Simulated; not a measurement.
# C on Al(100): change of the work function, part 3 of 4

How does C on the hollow site change the work function of Al(100) as the layer fills?

Plane-wave DFT, PBE, built-in PAW.

So far, work function, upper face (eV): step 2 (the clean slab) 4.29; step 3 (37 atoms, coverage 0.111 ML, cell 3x3) 4.19.

## (4) The covered slab, k-mesh 6×6×1, coverage 0.25 ML

System of this step: Al16C (C/Al(100)). The cell holds 17 atoms: 16 Al and 1 C. Its edges and angles: a = 5.728 Å, b = 5.728 Å, c = 24.686 Å, α = 90.0°, β = 90.0°, γ = 90.0°. Vacuum lies along c.

Another coverage, to see how the dipoles act on each other as their distance changes.

input.yaml

```yaml
crystal:
  lattice:
    - [5.7275649276, 0.0, 0.0]
    - [0.0, 5.7275649276, 0.0]
    - [0.0, 0.0, 24.685890355]
  atoms:
    - { symbol: Al, position: [0.25, 0.25, 0.364580733] }
    - { symbol: Al, position: [0.0, 0.0, 0.4466113979] }
    - { symbol: Al, position: [0.25, 0.25, 0.5280073855] }
    - { symbol: Al, position: [0.0, 0.0, 0.6111138848] }
    - { symbol: Al, position: [0.25, 0.75, 0.364580733] }
    - { symbol: Al, position: [0.0, 0.5, 0.4466113979] }
    - { symbol: Al, position: [0.25, 0.75, 0.5280073855] }
    - { symbol: Al, position: [0.0, 0.5, 0.6111138848] }
    - { symbol: Al, position: [0.75, 0.25, 0.364580733] }
    - { symbol: Al, position: [0.5, 0.0, 0.4466113979] }
    - { symbol: Al, position: [0.75, 0.25, 0.5280073855] }
    - { symbol: Al, position: [0.5, 0.0, 0.6111138848] }
    - { symbol: Al, position: [0.75, 0.75, 0.364580733] }
    - { symbol: Al, position: [0.5, 0.5, 0.4466113979] }
    - { symbol: Al, position: [0.75, 0.75, 0.5280073855] }
    - { symbol: Al, position: [0.5, 0.5, 0.6111138848] }
    - { symbol: C, position: [0.25, 0.25, 0.635419267] }
kpoints:
  mp_grid: { grid: [6, 6, 1] }
hamiltonian:
  xc: pbe
scf:
  occupations: { method: fermi_dirac, width: 0.1 }
  convergence: { dr2_threshold: 1.0e-08 }
efield:
  axis: 3
  dipole_correction: true
  ramp_position: 0.97
  ramp_width: 0.06
relax:
  f_tol: 0.02
  max_steps: 60
  constraints: [{ sites: [0, 1, 4, 5, 8, 9, 12, 13] }]
output:
  dos: { projected: true, e_range: [-8, 4] }
  write_potential: true
  write_density: true
  volumetric_format: npy
  elf: true
```

Run with:

```bash
$ dft run input.yaml --threads 2 --pin off --max-ram 4096MiB --backend cpu --events-out ev --progress --plain --runs-dir out
```

Numbers of over 12 decimals in the logs are rounded to 6 here.

The log of the run:

```text
[...]
Crystal: 17 atoms, lattice volume = 809.821 Å³
Basis set: ecut = 420 eV, 15927 PW (Γ), exchange–correlation on 80×80×360 points (8 copies of the dense FFT grid, shifted against one another)
Bands: 43, of which v1, the nominal top of the filled ones, is band 26 counted from 1 (25 counted from 0)
Symmetry: 8 space group operations
[...]
k-points: 10 of 36
[...]
SCF iter   1: F=—  HF=-8845.682807 eV  |F-HF|=—  |Δ(HF+E_count)|=         —  Δρ=2.67e-3  dr2=1.16e0  ethr=1.77e-3  p=-0.098 e·Å  D=-2.20e-2 V/Å  ΔV_dip=0.54 eV  dr2_dipole=3.77e-1  V_vac-E_F(+/−)=4.67/4.13 eV  ⟨swp⟩=12.0  Hψ=2913  notcnv=0  defer=3
[...]
SCF iter   8: F=-8845.624876 eV  HF=-8845.624876 eV  |F-HF|=1.11e-8  |Δ(HF+E_count)|=   6.75e-8  Δρ=2.26e-7  dr2=6.41e-10  ethr=1.92e-11  p=-0.024 e·Å  D=-5.41e-3 V/Å  ΔV_dip=0.13 eV  dr2_dipole=7.97e-12  V_vac-E_F(+/−)=4.43/4.30 eV  ⟨swp⟩=19.0  Hψ=3241  notcnv=0
SCF 1 converged in 8 iterations: F = -8845.624876 eV  dr2 = 6.41e-10
[...]
relax step   1: F+E_penalty+E_count = -8845.62487600 eV  Δ(F+E_penalty+E_count) = +0.000e0 eV  max|allowed force component| = 1.354e0 eV/Å  Δτ_max = 0.0000 Å  (8 SCF iters, accepted)
[...]
SCF iter   7: F=-8845.874172 eV  HF=-8845.874172 eV  |F-HF|=4.18e-8  |Δ(HF+E_count)|=   2.69e-7  Δρ=7.54e-7  dr2=9.17e-9  ethr=1.92e-11  p=0.002 e·Å  D=4.06e-4 V/Å  ΔV_dip=-0.01 eV  dr2_dipole=1.56e-9  V_vac-E_F(+/−)=4.27/4.28 eV  ⟨swp⟩=19.0  Hψ=3288  notcnv=0
SCF 2 converged in 7 iterations: F = -8845.874172 eV  dr2 = 9.17e-9
[...]
relax step   2: F+E_penalty+E_count = -8845.87417189 eV  Δ(F+E_penalty+E_count) = -2.493e-1 eV  max|allowed force component| = 1.094e0 eV/Å  Δτ_max = 0.1543 Å  (7 SCF iters, accepted)
SCF iter   1: F=—  HF=-8846.135652 eV  |F-HF|=—  |Δ(HF+E_count)|=         —  Δρ=4.24e-3  dr2=2.16e-1  ethr=2.10e-3  p=0.002 e·Å  D=4.06e-4 V/Å  ΔV_dip=-0.01 eV  dr2_dipole=1.26e-2  V_vac-E_F(+/−)=4.26/4.27 eV  ⟨swp⟩=4.4  Hψ=1226  notcnv=0  defer=10
[...]
SCF iter   8: F=-8846.063636 eV  HF=-8846.063636 eV  |F-HF|=6.36e-9  |Δ(HF+E_count)|=   6.04e-8  Δρ=3.18e-7  dr2=1.95e-9  ethr=1.92e-11  p=0.027 e·Å  D=6.01e-3 V/Å  ΔV_dip=-0.15 eV  dr2_dipole=1.51e-11  V_vac-E_F(+/−)=4.11/4.26 eV  ⟨swp⟩=18.1  Hψ=3083  notcnv=0
SCF 3 converged in 8 iterations: F = -8846.063636 eV  dr2 = 1.95e-9
[...]
relax step   3: F+E_penalty+E_count = -8846.06363640 eV  Δ(F+E_penalty+E_count) = -1.895e-1 eV  max|allowed force component| = 4.949e-1 eV/Å  Δτ_max = 0.1948 Å  (8 SCF iters, accepted)
[...]
relax step   4: F+E_penalty+E_count = -8846.12637444 eV  Δ(F+E_penalty+E_count) = -6.274e-2 eV  max|allowed force component| = 1.319e-1 eV/Å  Δτ_max = 0.2000 Å  (8 SCF iters, accepted)
[...]
relax step   5: F+E_penalty+E_count = -8846.12940815 eV  Δ(F+E_penalty+E_count) = -3.034e-3 eV  max|allowed force component| = 6.717e-2 eV/Å  Δτ_max = 0.0408 Å  (7 SCF iters, accepted)
SCF iter   1: F=—  HF=-8846.131494 eV  |F-HF|=—  |Δ(HF+E_count)|=         —  Δρ=3.51e-4  dr2=6.69e-3  ethr=1.50e-4  p=0.043 e·Å  D=9.68e-3 V/Å  ΔV_dip=-0.24 eV  dr2_dipole=1.12e-3  V_vac-E_F(+/−)=4.02/4.26 eV  ⟨swp⟩=2.5  Hψ=952  notcnv=0  defer=10
[...]
SCF iter   6: F=-8846.131430 eV  HF=-8846.131430 eV  |F-HF|=1.35e-8  |Δ(HF+E_count)|=   1.11e-7  Δρ=3.73e-7  dr2=1.33e-9  ethr=1.92e-11  p=0.042 e·Å  D=9.43e-3 V/Å  ΔV_dip=-0.23 eV  dr2_dipole=5.12e-12  V_vac-E_F(+/−)=4.03/4.26 eV  ⟨swp⟩=14.0  Hψ=3031  notcnv=0
SCF 6 converged in 6 iterations: F = -8846.131430 eV  dr2 = 1.33e-9
relax step   6: F+E_penalty+E_count = -8846.13143038 eV  Δ(F+E_penalty+E_count) = -2.022e-3 eV  max|allowed force component| = 3.104e-3 eV/Å  Δτ_max = 0.0135 Å  (6 SCF iters, accepted)
[...]
SCF converged after 6 iterations
Free energy (F): -8846.131430 eV
[...]
Internal energy: -8845.858075 eV  (E = F + TS)
E sigma→0 (E₀):  -8845.994753 eV
Entropy (-TS):   -0.273355 eV (-16.080 meV/atom)
Fermi energy:    -0.030871 eV
Dipole field:    D = 0.009432 V/Å  (p = 0.042213 e·Å, saw-weighted, corrected)
Work function:   Φ+ = 4.0290 eV   Φ− = 4.2618 eV
[...]
--- Forces (eV/Å), atoms counted from 1 ---
  atom   1  Al    -0.00000000     0.00000000     0.02049010
  atom   2  Al    -0.06306774    -0.06306774     0.05052181
  atom   3  Al     0.00000000     0.00000000     0.00236809
  atom   4  Al    -0.00310381    -0.00310381    -0.00020794
  atom   5  Al     0.00000000     0.00000000    -0.02441028
  atom   6  Al    -0.06306774     0.06306774     0.05052181
  atom   7  Al    -0.00000000     0.00000000     0.00069315
  atom   8  Al    -0.00310381     0.00310381    -0.00020794
  atom   9  Al     0.00000000     0.00000000    -0.02441028
  atom  10  Al     0.06306774    -0.06306774     0.05052181
  atom  11  Al     0.00000000     0.00000000     0.00069315
  atom  12  Al     0.00310381    -0.00310381    -0.00020794
  atom  13  Al     0.00000000     0.00000000    -0.17812345
  atom  14  Al     0.06306774     0.06306774     0.05052181
  atom  15  Al     0.00000000     0.00000000     0.00298317
  atom  16  Al     0.00310381     0.00310381    -0.00020794
  atom  17  C     -0.00000000     0.00000000    -0.00151418
  max |Σ_I F_I| component: 2.49e-5 eV/Å
--- Band table (eV; the first three rows and the last of 10) ---
  k-point 0: bands = [... 22 lower, -1.3410, -1.1764, -0.7075, -0.3536, -0.3536, -0.1234, 0.1563, 0.1563, ... 13 higher]
  k-point 1: bands = [... 22 lower, -0.8348, -0.6873, -0.6072, -0.5134, -0.1470, -0.0472, 0.1236, 0.5637, ... 13 higher]
  k-point 2: bands = [... 22 lower, -1.5106, -0.9197, -0.4017, 0.1181, 0.1437, 0.6784, 0.7863, 1.1879, ... 13 higher]
  k-point 9: bands = [... 22 lower, -0.2111, -0.2111, -0.0663, -0.0061, -0.0061, 0.8487, 0.9061, 0.9432, ... 13 higher]
--- Relaxed structure (6 steps of the walk, 6 accepted, 0 SCFs on fresh bases) ---
  F+E_penalty+E_count = -8846.13143038 eV   max|allowed force component| = 3.104e-3 eV/Å
  atoms:
    - { symbol: Al, position: [0.25, 0.25, 0.364580733] }
    - { symbol: Al, position: [0.0, 0.0, 0.446611] }
    - { symbol: Al, position: [0.25, 0.25, 0.528004] }
    - { symbol: Al, position: [-0.00859127, -0.00859127, 0.613284] }
    - { symbol: Al, position: [0.25, 0.75, 0.364580733] }
    - { symbol: Al, position: [0.0, 0.5, 0.446611] }
    - { symbol: Al, position: [0.25, 0.75, 0.525888] }
    - { symbol: Al, position: [-0.00859127, 0.508591, 0.613284] }
    - { symbol: Al, position: [0.75, 0.25, 0.364580733] }
    - { symbol: Al, position: [0.5, 0.0, 0.446611] }
    - { symbol: Al, position: [0.75, 0.25, 0.525888] }
    - { symbol: Al, position: [0.508591, -0.00859127, 0.613284] }
    - { symbol: Al, position: [0.75, 0.75, 0.364580733] }
    - { symbol: Al, position: [0.5, 0.5, 0.446611] }
    - { symbol: Al, position: [0.75, 0.75, 0.525736] }
    - { symbol: Al, position: [0.508591, 0.508591, 0.613284] }
    - { symbol: C, position: [0.25, 0.25, 0.612966] }
```

The job ended after 76 s (2 threads of Arm Neoverse V2, shared host; peak memory 0.96 GiB).

Relaxation path:

```
step  energy less that of the first step (eV)  largest force component (eV/Å)
   1                                   0.0000                          1.3537
   2                                  -0.2493                          1.0936
   3                                  -0.4388                          0.4949
   4                                  -0.5015                          0.1319
   5                                  -0.5045                          0.0672
   6                                  -0.5066                          0.0031
```

Forces are held to the 8 operations that the run works with; a distortion that breaks them can't arise in this run.

The atoms that moved most (Å):

```csv
atom,dx,dy,dz,length
C17,0.000,0.000,-0.554,0.554
Al4,-0.049,-0.049,0.054,0.088
Al12,0.049,-0.049,0.054,0.088
Al8,-0.049,0.049,0.054,0.088
Al16,0.049,0.049,0.054,0.088
Al15,0.000,0.000,-0.056,0.056
Al7,0.000,0.000,-0.052,0.052
Al11,0.000,0.000,-0.052,0.052
```

Final coordinates:

```cif
data_structure
_symmetry_space_group_name_H-M 'P 1'
_symmetry_Int_Tables_number 1
_cell_length_a 5.7276
_cell_length_b 5.7276
_cell_length_c 24.6859
_cell_angle_alpha 90.000
_cell_angle_beta 90.000
_cell_angle_gamma 90.000
_cell_volume 809.82
loop_
_atom_site_label
_atom_site_type_symbol
_atom_site_fract_x
_atom_site_fract_y
_atom_site_fract_z
_atom_site_occupancy
Al1 Al 0.25000 0.25000 0.36458 1
Al2 Al 0.00000 0.00000 0.44661 1
Al3 Al 0.25000 0.25000 0.52800 1
Al4 Al 0.99141 0.99141 0.61328 1
Al5 Al 0.25000 0.75000 0.36458 1
Al6 Al 0.00000 0.50000 0.44661 1
Al7 Al 0.25000 0.75000 0.52589 1
Al8 Al 0.99141 0.50859 0.61328 1
Al9 Al 0.75000 0.25000 0.36458 1
Al10 Al 0.50000 0.00000 0.44661 1
Al11 Al 0.75000 0.25000 0.52589 1
Al12 Al 0.50859 0.99141 0.61328 1
Al13 Al 0.75000 0.75000 0.36458 1
Al14 Al 0.50000 0.50000 0.44661 1
Al15 Al 0.75000 0.75000 0.52574 1
Al16 Al 0.50859 0.50859 0.61328 1
C17 C 0.25000 0.25000 0.61297 1
```

This step gave:

```yaml
energy_at_zero_smearing: -8845.9948 eV
work_function_upper_face: 4.029 eV
work_function_lower_face: 4.262 eV
dipole_along_the_normal: 0.04221 e·Å
step_between_the_vacuum_levels: -0.2328 eV
```

The density of states has structure finer than the step of the table below, so its rows give means over 0.25 eV, whole bins alone (the curve runs from -8 to 1.98 eV). Peaks (eV: height): -7.250: 12.5, -4.750: 13.1, -4.450: 18.3, -2.650: 16.4, -1.920: 17.8, -0.510: 14.3, 0.030: 15.9.

Table of density of states by energy, zero at the Fermi level; means over each step:

```csv
energy (eV),density of states (states/eV a cell)
-7.75,2.29
-7.50,2.97
-7.25,5.38
-7.00,3.54
-6.75,3.65
-6.50,5.77
-6.25,5.63
-6.00,2.80
-5.75,5.74
-5.50,4.28
-5.25,4.78
-5.00,5.53
-4.75,6.01
-4.50,6.62
-4.25,4.28
-4.00,6.38
-3.75,4.22
-3.50,5.95
-3.25,5.78
-3.00,7.00
-2.75,7.81
-2.50,6.28
-2.25,5.05
-2.00,9.81
-1.75,5.58
-1.50,5.73
-1.25,6.12
-1.00,6.20
-0.75,7.11
-0.50,9.41
-0.25,5.52
0.00,9.88
0.25,7.58
0.50,6.25
0.75,7.63
1.00,6.82
1.25,10.7
1.50,7.43
1.75,6.73
```

Projected DOS per atom over height of the atomic layer and energy from the Fermi level. Layers: Al4 Al4 Al4 Al4C from below.

Values in states/eV, 22 rows by 4 columns, each cell a mean:
```
0.419 0.331 0.338 0.316
0.582 0.527 0.543 0.478
0.506 0.305 0.326 0.434
0.478 0.262 0.334 0.382
0.538 0.425 0.420 0.444
0.585 0.388 0.528 0.392
0.435 0.307 0.338 0.368
0.449 0.253 0.298 0.331
0.591 0.463 0.369 0.429
0.373 0.331 0.256 0.276
0.486 0.395 0.401 0.391
0.368 0.275 0.370 0.454
0.303 0.354 0.284 0.335
0.304 0.282 0.282 0.349
0.338 0.339 0.393 0.445
0.285 0.255 0.272 0.351
0.240 0.312 0.246 0.289
0.210 0.254 0.211 0.228
0.249 0.347 0.350 0.418
0.172 0.253 0.222 0.207
0.198 0.287 0.277 0.230
0.111 0.195 0.174 0.117
```
Columns: height of the atomic layer (Å) from 9 to 15.1; rows upwards: energy from the Fermi level (eV) from -7.96 to 1.95.

ELF in the ca plane at fractional y = 0.250, with atoms of Al and C within 0.2 Å of it. It is the smooth field of the valence electrons, not physical close to the nuclei.

Ten even steps from '0' (0.00) to '9' (0.83), each cell a mean:
```
00124789987667666788864334432100000000000000
00136898666655556765676433332110000000000000
00258983114543345511157543332110000000000000
01258962522543345303137543332210000000000000
00258983114543345511157543332110000000000000
00136898666655556765676433332110000000000000
00124789887667666788764334442100000000000000
00124689877677766778753345653200000000000000
00136899877666666776544578875210000000000000
00257996335654446742147888997410000000000000
01368972312543335511039963697420000000000000
01368972312543335511039962697420000000000000
00257996335654446742147888997410000000000000
00136899877666666777544578875210000000000000
00124689877677766777753345653200000000000000
```
Columns run along c (16.0 Å, from fractional 0.25 to 0.89 of the cell), rows up along a (5.7 Å). Atoms in or near the plane, at fractional coordinates: Al at (0.36, 0.25), Al at (0.53, 0.25), Al at (0.36, 0.75), Al at (0.53, 0.75), C at (0.61, 0.25).

Electrostatic potential energy in the ca plane at fractional y = 0.250, with atoms of Al and C within 0.2 Å of it. With pseudopotentials it is smooth inside the atoms' cores, unlike the true potential.

Ten even steps from '0' (-19 eV) to '9' (4 eV), each cell a mean:
```
99999987667887788876678887889999999999999999
99999852114788887521147888889999999999999999
99998621311688886213116889999999999999999999
99998612540589986125405899999999999999999999
99998621311688887213116889999999999999999999
99999852124788887521247888889999999999999999
99999986667887788876678887889999999999999999
99999987778887788877788887889999999999999999
99999875346888888753467876789999999999999999
99999730102688887411026631279999999999999999
99998612530589987214304400049999999999999999
99998612530589987214304400049999999999999999
99999730102688887410026631279999999999999999
99999875346888888753468877789999999999999999
99999987778887788877788887889999999999999999
```
Columns run along c (16.0 Å, from fractional 0.25 to 0.89 of the cell; values clipped at the 3rd and 97th percentile), rows up along a (5.7 Å). Atoms in or near the plane, at fractional coordinates: Al at (0.36, 0.25), Al at (0.53, 0.25), Al at (0.36, 0.75), Al at (0.53, 0.75), C at (0.61, 0.25).

Valence density in the ca plane at fractional y = 0.250, with atoms of Al and C within 0.2 Å of it. It is the smooth field of the valence electrons, not physical close to the nuclei.

Values in e/Å³, 8 rows by 16 columns, each cell a mean:
```
0.0 0.0 0.2 0.2 0.2 0.2 0.2 0.2 0.1 0.1 0.0 0.0 0.0 0.0 0.0 0.0
0.0 0.0 0.1 0.1 0.2 0.1 0.2 0.1 0.2 0.1 0.0 0.0 0.0 0.0 0.0 0.0
0.0 0.0 0.1 0.1 0.2 0.2 0.2 0.1 0.2 0.1 0.0 0.0 0.0 0.0 0.0 0.0
0.0 0.0 0.1 0.2 0.2 0.2 0.2 0.2 0.2 0.1 0.1 0.0 0.0 0.0 0.0 0.0
0.0 0.0 0.2 0.2 0.2 0.2 0.2 0.2 0.3 0.5 0.1 0.0 0.0 0.0 0.0 0.0
0.0 0.0 0.1 0.1 0.2 0.1 0.2 0.1 0.8 1.3 0.2 0.0 0.0 0.0 0.0 0.0
0.0 0.0 0.1 0.1 0.2 0.1 0.2 0.1 0.6 1.1 0.2 0.0 0.0 0.0 0.0 0.0
0.0 0.0 0.1 0.2 0.2 0.2 0.2 0.2 0.2 0.3 0.1 0.0 0.0 0.0 0.0 0.0
```
Columns run along c (16.0 Å, from fractional 0.25 to 0.89 of the cell), rows up along a (5.7 Å). Atoms in or near the plane, at fractional coordinates: Al at (0.36, 0.25), Al at (0.53, 0.25), Al at (0.36, 0.75), Al at (0.53, 0.75), C at (0.61, 0.25).

The relaxation took 6 steps and lowered the energy by 0.51 eV; the largest force on the free atoms ends at 0.0031 eV/Å.

By hand: a sheet of dipoles makes a step −p/(ε₀A) in the electron's potential. With e/ε₀ = 180.95 V·Å, p = 0.04221 e·Å and A = 32.80 Å², that is −180.95 × (0.04221) / 32.80 = -0.233 eV, and the two vacuum levels of the run differ by -0.233 eV.

The covered face has 4.03 eV, -0.26 eV against the clean one; the bare back face has moved by -0.04 eV, a measure of how thin the slab is. The added atoms end 0.0 Å under the highest substrate atom on average, so this is no overlayer any more.

## (5) The covered slab, k-mesh 6×6×1, coverage 0.5 ML

System of this step: Al8C (C/Al(100)). The cell holds 18 atoms: 16 Al and 2 C. Its edges and angles: a = 5.728 Å, b = 5.728 Å, c = 24.686 Å, α = 90.0°, β = 90.0°, γ = 90.0°. Vacuum lies along c.

Another coverage, to see how the dipoles act on each other as their distance changes.

Changes to input.yaml since step 4:

```diff
@@ -23,2 +23,3 @@
     - { symbol: C, position: [0.25, 0.25, 0.635419267] }
+    - { symbol: C, position: [0.75, 0.75, 0.635419267] }
 kpoints:
```

The log of the run:

```text
[...]
Crystal: 18 atoms, lattice volume = 809.821 Å³
Basis set: ecut = 420 eV, 15927 PW (Γ), exchange–correlation on 80×80×360 points (8 copies of the dense FFT grid, shifted against one another)
Bands: 46, of which v1, the nominal top of the filled ones, is band 28 counted from 1 (27 counted from 0)
Symmetry: 16 space group operations
[...]
- { symbol: Al, position: [0.25, 0.75, 0.526865] }
    - { symbol: Al, position: [0, 0.5, 0.606831] }
[...]
- { symbol: Al, position: [0.75, 0.75, 0.364580733] }
    - { symbol: Al, position: [0.5, 0.5, 0.446611] }
    - { symbol: Al, position: [0.75, 0.75, 0.527428] }
    - { symbol: Al, position: [0.5, 0.5, 0.606831] }
    - { symbol: C, position: [0.25, 0.25, 0.619941] }
    - { symbol: C, position: [0.75, 0.75, 0.619941] }
[key lines of the parts left out:]
SCF converged after 7 iterations
Free energy (F): -9095.778937 eV
Fermi energy:    0.290641 eV
Dipole field:    D = 0.015784 V/Å  (p = 0.070638 e·Å, saw-weighted, corrected)
Work function:   Φ+ = 3.6802 eV   Φ− = 4.0698 eV
```

It took 70 s on 2 threads; peak memory 0.99 GiB; 2.3 min of CPU time.

Relaxation path:

```
step  energy less that of the first step (eV)  largest force component (eV/Å)
   1                                   0.0000                          1.2646
   2                                  -0.3102                          0.7979
   3                                  -0.4447                          0.2183
   4                                  -0.4490                          0.1384
   5                                  -0.4521                          0.0021
```

The run keeps the 16 symmetry operations that it works with, so distortions that break them were not tested.

The atoms that moved most (Å):

```
atom     dx     dy      dz  length
 C18  0.000  0.000  -0.382   0.382
 C17  0.000  0.000  -0.382   0.382
 Al4  0.000  0.000  -0.106   0.106
 Al8  0.000  0.000  -0.106   0.106
Al16  0.000  0.000  -0.106   0.106
Al12  0.000  0.000  -0.106   0.106
 Al7  0.000  0.000  -0.028   0.028
Al11  0.000  0.000  -0.028   0.028
```

The relaxed structure:

```xyz
18
Lattice="5.7276 0.0000 0.0000 0.0000 5.7276 0.0000 0.0000 0.0000 24.6859" Properties=species:S:1:pos:R:3
Al    1.4319    1.4319    9.0000
Al    0.0000    0.0000   11.0250
Al    1.4319    1.4319   13.0200
Al    0.0000    0.0000   14.9802
Al    1.4319    4.2957    9.0000
Al    0.0000    2.8638   11.0250
Al    1.4319    4.2957   13.0061
Al    0.0000    2.8638   14.9802
Al    4.2957    1.4319    9.0000
Al    2.8638    0.0000   11.0250
Al    4.2957    1.4319   13.0061
Al    2.8638    0.0000   14.9802
Al    4.2957    4.2957    9.0000
Al    2.8638    2.8638   11.0250
Al    4.2957    4.2957   13.0200
Al    2.8638    2.8638   14.9802
C     1.4319    1.4319   15.3038
C     4.2957    4.2957   15.3038
```

(Part 3 of 4 ends here.)

[Logs are printed without paths, hosts, clocks, repeated set-up lines and the standing remarks that a program may print on its own settings, such as how far it seeks lower states.]

[Hosts, paths, dates, database ids (printed as entryN), source tags and the programs' standing remarks are cut or masked in the printed files.]

[Maps of the electrostatic potential energy from the program leave out the sawtooth potential of an applied field or a dipole correction, so their vacuum need not be flat; planar profiles and work functions include it.]

[The density of states shown here was stored with 400 of the rows of the run's finer table, so its peaks can read low, often by over a quarter, or be missed, and its means over a window can be off by a tenth or more.]
